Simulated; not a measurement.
Unnamed-code run on a (001) slab of SiOs (parent structure as set up here; 4 atoms in the cell): self-consistent single point.

Method of the run: PBE (plane waves, PAW; the unnamed code).

```yaml
crystal:
  lattice:
    - [3.88978, 0.00000, 0.00000]
    - [-1.94489, 3.36865, 0.00000]
    - [0.00000, 0.00000, 20.04780]
  atoms:
    - { symbol: Si, position: [0.33333, 0.66667, 0.39905] }
    - { symbol: Si, position: [0.66667, 0.33333, 0.53365] }
    - { symbol: Os, position: [0.00000, 0.00000, 0.60095] }
    - { symbol: Os, position: [0.00000, 0.00000, 0.46635] }
```

Reference input (self-consistent single point, DFT, PBE, plane waves, default PAW files): basis.ecutwfc = 30.9 Ry; kpoints.mp_grid.grid = 10 10 1; hamiltonian.xc = pbe; hamiltonian.pseudopotentials = {kind: paw} (the program's default PAW files); scf.occupations.method = gaussian; scf.occupations.width = 0.0037 Ry. This run's input differs from it in these lines:

Input for the unnamed code:
```diff
@@ -12,3 +12,3 @@
 basis:
-  ecutwfc: 30.9 Ry
+  ecutwfc: 24.6 Ry
 kpoints:
```

Log, with long lists cut:

```
SCF iter   1: F=—  HF=-24035.116603 eV  |F-HF|=—  |Δ(HF+E_count)|=         —  Δρ=5.73e-3  dr2=1.68e-1  ethr=1.77e-3  ⟨swp⟩=8.1  Hψ=1795  notcnv=0
all-band conjugate gradients solve this SCF's bands
preconditioner: auto → LDOS
SCF iter   2: F=—  HF=-24035.116066 eV  |F-HF|=—  |Δ(HF+E_count)|=   5.37e-4  Δρ=3.75e-3  dr2=1.35e-1  ethr=4.21e-4  ⟨swp⟩=2.9  Hψ=631  notcnv=0
   [... lines left out ...]
SCF iter   5: F=—  HF=-24035.103330 eV  |F-HF|=—  |Δ(HF+E_count)|=   8.84e-6  Δρ=1.56e-4  dr2=1.22e-4  ethr=1.27e-6  ⟨swp⟩=2.0  Hψ=461  notcnv=0
SCF iter   6: F=—  HF=-24035.103331 eV  |F-HF|=—  |Δ(HF+E_count)|=   1.17e-6  Δρ=4.44e-5  dr2=1.24e-5  ethr=3.06e-7  ⟨swp⟩=2.2  Hψ=430  notcnv=0
SCF iter   7: F=—  HF=-24035.103396 eV  |F-HF|=—  |Δ(HF+E_count)|=   6.45e-5  Δρ=1.40e-5  dr2=7.74e-7  ethr=3.09e-8  ⟨swp⟩=2.1  Hψ=447  notcnv=0
SCF iter   8: F=-24035.103397 eV  HF=-24035.103397 eV  |F-HF|=1.74e-7  |Δ(HF+E_count)|=   1.08e-6  Δρ=3.64e-6  dr2=8.45e-8  ethr=2.50e-10  ⟨swp⟩=6.4  Hψ=1523  notcnv=0
SCF 1 converged in 8 iterations: F = -24035.103397 eV  dr2 = 8.45e-8
Free energy (F): -24035.103397 eV
Internal energy: -24035.095650 eV  (E = F + TS)
E sigma→0 (E₀):  -24035.099524 eV
Entropy (-TS):   -0.007747 eV (-1.937 meV/atom)
Fermi energy:    0.543481 eV
--- Forces (eV/Å), atoms counted from 1 ---
  atom   1  Si     0.00000000     0.00000000     2.99269729
  atom   2  Si    -0.00000000     0.00000000     1.38000421
  atom   3  Os     0.00000000     0.00000000    -3.66367519
  atom   4  Os     0.00000000     0.00000000    -0.70886398
--- Stress (GPa, compression-positive) ---
       -7.538258      -0.000000       0.000000
       -0.000000      -7.538258      -0.000000
       -0.000000       0.000000      -7.360483
  P = ⅓ Tr σ = -7.4790 GPa (-74.790 kbar)
  The stress holds the Pulay correction. Without it, at fixed plane waves, as pw.x and ABINIT print it: P = -7.8779 GPa
```

The run converged in 8 iterations. Against the reference run the free energy goes up by 13.2 meV/atom and the largest force moves little (3.660 to 3.664 eV/Å).

The starting cell was generated: these elements placed on a structure prototype, without a prior relaxation; it need not be a known phase or ordering of this composition. The slab is cut from that crystal, and its faces are unrelaxed. Its lattice was rescaled in the plane by a random factor within 2.5 % of one. Spin-orbit coupling is off. Spin polarisation is off. The two faces of this cut differ, and no dipole correction was used. Forces in this geometry exceed 1 eV/Å. The cutoff lies below the one recommended for these files.
